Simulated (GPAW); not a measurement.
# Band edges of 8 group III chalcogenide monolayers below the vacuum level

Where do the band edges of these layers lie against the vacuum, how would they line up in contact, and how far do functional and basis move them?

**Method.** GPAW 26.7.0 with PAW setups. Cells and atoms relaxed with plane waves and PBE; single points at that geometry with a dipole layer: plane waves (PBE, LDA) and dzp orbitals (PBE). IE and EA are the highest filled and lowest empty Kohn-Sham levels on the mesh below the vacuum level of the upper face; the step is the upper less the lower vacuum level.

The runs side by side:

| layer | a (Å) | IE | EA | IE LDA | EA LDA | IE dzp | step |
| --- | --- | --- | --- | --- | --- | --- | --- |
| Ga2O2 | 3.099 | 7.25 | 5.53 | 7.59 | 5.97 | 7.35 | 0.00 |
| In2S2 | 3.912 | 6.36 | 4.67 | 6.54 | 5.04 | 6.22 | 0.00 |
| In2SSe | 3.993 | 6.25 | 4.72 | 6.45 | 5.08 | 6.12 | +0.22 |
| Ga2SSe | 3.733 | 6.20 | 4.18 | 6.39 | 4.55 | 6.04 | +0.28 |
| In2Se2 | 4.077 | 5.95 | 4.52 | 6.17 | 4.90 | 5.71 | 0.00 |
| In2STe | 4.146 | 5.73 | 4.84 | 5.95 | 5.21 | 5.69 | +0.51 |
| Ga2STe | 3.900 | 5.57 | 4.62 | 5.78 | 4.98 | 5.55 | +0.65 |
| In2Te2 | 4.366 | 5.42 | 4.04 | 5.64 | 4.40 | 5.14 | −0.01 |

What this shows: The ionisation energy runs from 7.25 eV (Ga2O2) to 5.42 eV (In2Te2), and the gap on the mesh, IE − EA, from 0.89 eV (In2STe) to 2.02 eV (Ga2SSe). LDA changes IE by +0.18 to +0.34 eV and the gap by −0.19 to −0.10 eV; the orbital basis changes IE by −0.28 to +0.10 eV. By Anderson's rule, Ga2O2 beside In2Te2 has a valence offset of 7.25 − 5.42 = 1.83 eV and a conduction offset of 5.53 − 4.04 = 1.49 eV, a broken (type III) line-up, though by a margin inside the error of semilocal gaps. In2SSe, Ga2SSe, In2STe and Ga2STe have unlike faces, so from the lower face the PBE values of IE and EA equal the listed ones less the step.

**Limits.** Energies are in eV, PBE unless marked. Semilocal gaps are too small, edges off the mesh are missed, and spin-orbit coupling is left out; stability of the layers wasn't tested. Anderson's rule ignores the charge that moves at a real contact. Layers with unlike faces were relaxed with their cell in a fully periodic cell without the dipole layer, so their atoms felt a small spurious field.

Wall times in the study that this comes from, which may hold more runs than are used here (GPAW, 4 atoms), on shared hosts:

| run | level | formula | k-mesh | cutoff | basis | hardware | runs | wall time |
| --- | --- | --- | --- | --- | --- | --- | --- | --- |
| relaxation | PBE | GaO | 12×12 | 600 eV | – | 1 thread of Intel Xeon 6975P-C (Granite Rapids) | 1 | 2.7 min |
| whole script | PBE | GaO | 12×12 | various | various | 1 thread of Intel Xeon 6975P-C (Granite Rapids) | 2 | 11 to 82 s each |
| whole script | LDA | GaO | 12×12 | 500 eV | – | 1 thread of Intel Xeon 6975P-C (Granite Rapids) | 1 | 10 s |
| relaxation | PBE | various | 9×9 | 600 eV | – | 1 thread of Arm Neoverse V2 | 4 | 5.1 to 11 min each |
| whole script | PBE | various | 9×9 | various | various | 1 thread of Arm Neoverse V2 | 8 | 26 to 50 s each |
| whole script | LDA | various | 9×9 | 400 eV | – | 1 thread of Arm Neoverse V2 | 4 | 25 to 41 s each |
| relaxation | PBE | Ga2SeS; In2TeS; Ga2TeS | 9×9 | 600 eV | – | 1 thread of Arm Neoverse V1 | 3 | 7.5 to 22 min each |
| whole script | PBE | Ga2SeS; In2TeS; Ga2TeS | 9×9 | various | various | 1 thread of Arm Neoverse V1 | 6 | 22 to 67 s each |
| whole script | LDA | Ga2SeS; In2TeS; Ga2TeS | 9×9 | 400 eV | – | 1 thread of Arm Neoverse V1 | 3 | 22 to 43 s each |
